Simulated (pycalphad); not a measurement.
Computed with pycalphad from the COST 507 light-alloy database (1999), at 1 atm. The data set is of 1999 and partly superseded. Phase fractions are per mole of atoms.

Q: Give the equilibrium state of Sn-8.49Al (at.%) at 267 °C.

A: LIQUID, fraction 0.944, with 3.1 Al at.%; FCC_A1, fraction 0.056, with 99.99 Al at.%.

Q: Give the equilibrium state of Sn-8.49Al (at.%) at 87 °C.

A: 
```
T = 360.00 K, P = 101325 Pa, N = 1 mol of atoms
G = -17891 J/mol, H = 1708 J/mol, S = 54.44 J/(mol K)  (SER reference)
chemical potentials (J/mol): Sn -18592, Al -10336
phase             fraction      x(Sn)      x(Al)
BCT_A5              0.9160     0.9990    0.00097
FCC_A1              0.0840   3.22e-07     1.0000
```

FCC_A1 is fcc; BCT_A5 is bct (Sn).
